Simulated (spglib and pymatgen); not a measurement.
# Rb3I2Br in Immm

Space group Immm (No. 71); a = 5.110 Å, b = 7.272 Å, c = 15.393 Å, α = β = γ = 90.00°

| atom | site | symmetry | x | y | z |
|---|---|---|---|---|---|
| Rb | 4i | mm2 | 0.0000 | 0.0000 | 0.3452 |
| Rb | 2a | mmm | 0.0000 | 0.0000 | 0.0000 |
| I | 4j | mm2 | 0.5000 | 0.0000 | 0.1692 |
| Br | 2d | mmm | 0.0000 | 0.5000 | 0.0000 |

Question: Generate every atomic position in the conventional cell.

Answer: 12 atoms, in fractional coordinates:

```json
[
 {"atom": "Rb", "x": "0.0000", "y": "0.0000", "z": "0.3452"},
 {"atom": "Rb", "x": "0.0000", "y": "0.0000", "z": "0.6548"},
 {"atom": "Rb", "x": "0.5000", "y": "0.5000", "z": "0.1548"},
 {"atom": "Rb", "x": "0.5000", "y": "0.5000", "z": "0.8452"},
 {"atom": "Rb", "x": "0.0000", "y": "0.0000", "z": "0.0000"},
 {"atom": "Rb", "x": "0.5000", "y": "0.5000", "z": "0.5000"},
 {"atom": "I", "x": "0.0000", "y": "0.5000", "z": "0.3308"},
 {"atom": "I", "x": "0.0000", "y": "0.5000", "z": "0.6692"},
 {"atom": "I", "x": "0.5000", "y": "0.0000", "z": "0.1692"},
 {"atom": "I", "x": "0.5000", "y": "0.0000", "z": "0.8308"},
 {"atom": "Br", "x": "0.0000", "y": "0.5000", "z": "0.0000"},
 {"atom": "Br", "x": "0.5000", "y": "0.0000", "z": "0.5000"}
]
```

The structure is the DFT-relaxed one (GGA, GGA+U or r2SCAN) of Materials Project entry mp-1219640. Worked out with spglib and pymatgen to 0.01 Å.
